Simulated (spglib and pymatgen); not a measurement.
```
CELL_PARAMETERS angstrom
      3.14670     1.81675    10.15643
     -3.14670     1.81675    10.15643
      0.00000    -3.63350    10.15643
ATOMIC_POSITIONS crystal
  Cs 0.86717 0.86717 0.86717
  Cs 0.13160 0.13160 0.13160
  Cs 0.71487 0.71487 0.71487
  Cs 0.28680 0.28680 0.28680
  Mn 0.00190 0.00190 0.00190
  Mn 0.59283 0.59283 0.59283
  Ni 0.49923 0.49923 0.49923
  Ni 0.40903 0.40903 0.40903
  F  0.39860 0.82890 0.39860
  F  0.39860 0.39860 0.82890
  F  0.82890 0.39860 0.39860
  F  0.59570 0.17400 0.59570
  F  0.59570 0.59570 0.17400
  F  0.17400 0.59570 0.59570
  F  0.21190 0.69830 0.21190
  F  0.21190 0.21190 0.69830
  F  0.69830 0.21190 0.21190
  F  0.79710 0.28870 0.79710
  F  0.79710 0.79710 0.28870
  F  0.28870 0.79710 0.79710
```

Task: Give it as an XYZ file.

Result: 
```xyz
20
Lattice="3.1467 1.8167 10.1564 -3.1467 1.8167 10.1564 0.0000 -3.6335 10.1564" Properties=species:S:1:pos:R:3 pbc="T T T"
Cs     0.0000     0.0000    26.4220
Cs     0.0000     0.0000     4.0098
Cs     0.0000     0.0000    21.7815
Cs     0.0000     0.0000     8.7386
Mn     0.0000     0.0000     0.0579
Mn     0.0000     0.0000    18.0632
Ni     0.0000     0.0000    15.2113
Ni     0.0000     0.0000    12.4629
F     -1.3540     0.7817    16.5154
F      0.0000    -1.5635    16.5154
F      1.3540     0.7817    16.5154
F      1.3270    -0.7661    13.8676
F      0.0000     1.5322    13.8676
F     -1.3270    -0.7661    13.8676
F     -1.5306     0.8837    11.3965
F      0.0000    -1.7673    11.3965
F      1.5306     0.8837    11.3965
F      1.5998    -0.9236    19.1235
F      0.0000     1.8473    19.1235
F     -1.5998    -0.9236    19.1235
```

Coordinates from mp-1226311 of the Materials Project (computed, not measured). (spglib and pymatgen; tolerance 0.01 Å.)
